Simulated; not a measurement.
DFT, PBEsol, plane waves, the program's default PAW files: TeO2, atoms displaced (from the phase in space group 61, mp-2125) (O16Te8), 24 atoms. Basis and mesh were picked for this test and aren't claimed converged.

* **cell**: 5.42, 5.63, 12.31 Å; 90, 90, 90°
* **distance to the nearest atom**: 1.85 to 2.01 Å
* **task**: single point
* **k mesh**: 4×4×2
* **hamiltonian.xc**: pbesol
* **kind of files**: paw
* **scf.occupations.method**: fermi_dirac
* **scf.occupations.width**: 0.05 eV
* **output.forces**: true
* **binding of workers (--pin)**: off
* **k-point pools (--kpoint-pools)**: 1
* **memory maximum (--max-ram)**: 8GiB
* **accuracy**: medium (default)
* **basis.precision**: auto (default)
* **basis.xc_grid**: 2 (default)
* **scf.eigensolver.kind**: auto (default)
* **scf.mixing.algorithm**: auto (default)
* **scf.mixing.preconditioner**: auto (default)
* **scf.convergence.dr2_threshold**: 3.75264e-07 (default)
* **scf.lower_state_search**: light (default)
* **k-points after symmetry**: 20
* **bands at the start**: 136
* **electrons**: 224
* **plane waves at Γ**: 7309
* **cutoff (eV)**: 420
* **FFT grid**: 40×40×90
* **symmetry operations**: 1

One run each. The counts of a restarted run leave out the earlier run.

All on 4 threads. Base settings, kept where nothing else is said: earlier_run = none (default) (scf.initial_density.chi_scale, scf.initial_density.normalization, checkpoint.read, checkpoint.density_extrapolation, kpoints.initial_grid not set). The settings tried:
- checkpoint.read = first.ck, earlier_run = first_atom_moved_ang=0.1 orbitals_saved=false, checkpoint.density_extrapolation = follow_atoms
- checkpoint.read = first.ck, earlier_run = first_atom_moved_ang=0.1 orbitals_saved=false
- checkpoint.read = first.ck, earlier_run = first_atom_moved_ang=0.03 orbitals_saved=false
- checkpoint.read = first.ck, earlier_run = first_atom_moved_ang=0.3 orbitals_saved=false
- the base settings
- checkpoint.read = first.ck, earlier_run = first_atom_moved_ang=0 orbitals_saved=false hamiltonian.xc=pbe
- checkpoint.read = first.ck, earlier_run = first_atom_moved_ang=0 orbitals_saved=false kpoints.mp_grid.grid=2×2×1
- checkpoint.read = first.ck, earlier_run = first_atom_moved_ang=0.03 orbitals_saved=true, checkpoint.density_extrapolation = none
- scf.initial_density.chi_scale = 0.1
- checkpoint.read = first.ck, earlier_run = first_atom_moved_ang=0 orbitals_saved=true scf.convergence.dr2_threshold=0.001
- checkpoint.read = first.ck, earlier_run = first_atom_moved_ang=0 orbitals_saved=false scf.convergence.dr2_threshold=0.001
- checkpoint.read = first.ck, earlier_run = first_atom_moved_ang=0.1 orbitals_saved=false, checkpoint.density_extrapolation = none
- kpoints.initial_grid = auto
- scf.initial_density.chi_scale = 0, scf.initial_density.normalization = cell

Question: Predict which of these converge in the fewest SCF iterations (all cycles of the run, searches included).

Answer: Fewest SCF iterations (all cycles of the run, searches included), with those close behind: checkpoint.read = first.ck, earlier_run = first_atom_moved_ang=0 orbitals_saved=false scf.convergence.dr2_threshold=0.001 (5); checkpoint.read = first.ck, earlier_run = first_atom_moved_ang=0 orbitals_saved=true scf.convergence.dr2_threshold=0.001 (5); checkpoint.read = first.ck, earlier_run = first_atom_moved_ang=0 orbitals_saved=false kpoints.mp_grid.grid=2×2×1 (7); the base settings (8); checkpoint.read = first.ck, earlier_run = first_atom_moved_ang=0.03 orbitals_saved=false (8). Most among those that reach the base run's result: kpoints.initial_grid = auto (15); checkpoint.read = first.ck, earlier_run = first_atom_moved_ang=0.1 orbitals_saved=false, checkpoint.density_extrapolation = none (12). All converged.

```json
[
 {"setting": "checkpoint.read = first.ck, earlier_run = first_atom_moved_ang=0 orbitals_saved=false scf.convergence.dr2_threshold=0.001", "SCF iterations (all cycles of the run, searches included)": "5", "applications of H to a band": "40100", "end": "converged"},
 {"setting": "checkpoint.read = first.ck, earlier_run = first_atom_moved_ang=0 orbitals_saved=true scf.convergence.dr2_threshold=0.001", "SCF iterations (all cycles of the run, searches included)": "5", "applications of H to a band": "28190", "end": "converged"},
 {"setting": "checkpoint.read = first.ck, earlier_run = first_atom_moved_ang=0 orbitals_saved=false kpoints.mp_grid.grid=2×2×1", "SCF iterations (all cycles of the run, searches included)": "7", "applications of H to a band": "44859", "end": "converged"},
 {"setting": "the base settings", "SCF iterations (all cycles of the run, searches included)": "8", "applications of H to a band": "45935", "end": "converged"},
 {"setting": "checkpoint.read = first.ck, earlier_run = first_atom_moved_ang=0.03 orbitals_saved=false", "SCF iterations (all cycles of the run, searches included)": "8", "applications of H to a band": "56388", "end": "converged"},
 {"setting": "checkpoint.read = first.ck, earlier_run = first_atom_moved_ang=0.1 orbitals_saved=false", "SCF iterations (all cycles of the run, searches included)": "9", "applications of H to a band": "53711", "end": "converged"},
 {"setting": "checkpoint.read = first.ck, earlier_run = first_atom_moved_ang=0.1 orbitals_saved=false, checkpoint.density_extrapolation = follow_atoms", "SCF iterations (all cycles of the run, searches included)": "9", "applications of H to a band": "53711", "end": "converged"},
 {"setting": "checkpoint.read = first.ck, earlier_run = first_atom_moved_ang=0.03 orbitals_saved=true, checkpoint.density_extrapolation = none", "SCF iterations (all cycles of the run, searches included)": "10", "applications of H to a band": "54410", "end": "converged"},
 {"setting": "checkpoint.read = first.ck, earlier_run = first_atom_moved_ang=0 orbitals_saved=false hamiltonian.xc=pbe", "SCF iterations (all cycles of the run, searches included)": "10", "applications of H to a band": "62632", "end": "converged"},
 {"setting": "scf.initial_density.chi_scale = 0.1", "SCF iterations (all cycles of the run, searches included)": "11", "applications of H to a band": "56073", "end": "converged"},
 {"setting": "scf.initial_density.chi_scale = 0, scf.initial_density.normalization = cell", "SCF iterations (all cycles of the run, searches included)": "11", "applications of H to a band": "57212", "end": "converged"},
 {"setting": "checkpoint.read = first.ck, earlier_run = first_atom_moved_ang=0.3 orbitals_saved=false", "SCF iterations (all cycles of the run, searches included)": "11", "applications of H to a band": "66472", "end": "converged"},
 {"setting": "checkpoint.read = first.ck, earlier_run = first_atom_moved_ang=0.1 orbitals_saved=false, checkpoint.density_extrapolation = none", "SCF iterations (all cycles of the run, searches included)": "12", "applications of H to a band": "67167", "end": "converged"},
 {"setting": "kpoints.initial_grid = auto", "SCF iterations (all cycles of the run, searches included)": "15", "applications of H to a band": "50837", "end": "converged"}
]
```

Keys are those of the program.
